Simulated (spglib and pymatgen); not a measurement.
# Bi2TeI: a form to analyse

```
CELL_PARAMETERS angstrom
      2.21842     1.28081    19.13275
     -2.21842     1.28081    19.13275
      0.00000    -2.56161    19.13275
ATOMIC_POSITIONS crystal
  Bi 0.44086 0.44086 0.44086
  Bi 0.55914 0.55914 0.55914
  Bi 0.68079 0.68079 0.68079
  Bi 0.31921 0.31921 0.31921
  Te 0.19498 0.19498 0.19498
  Te 0.80502 0.80502 0.80502
  I  0.92750 0.92750 0.92750
  I  0.07250 0.07250 0.07250
```

### Question
Give the reciprocal lattice vectors (with 2π) and the volume of the Brillouin zone.

### Answer
rows in 1/Å:
```
 1.4161   0.8176   0.1095
-1.4161   0.8176   0.1095
 0.0000  -1.6352   0.1095
```

Zone volume 0.7605 Å⁻³.

### Question
How many irreducible k-points remain of a Γ-centred 6×6×6 mesh, with time reversal?

### Answer
32 of 216.

Coordinates from mp-23435 of the Materials Project (computed, not measured). Worked out with spglib and pymatgen to 0.01 Å.
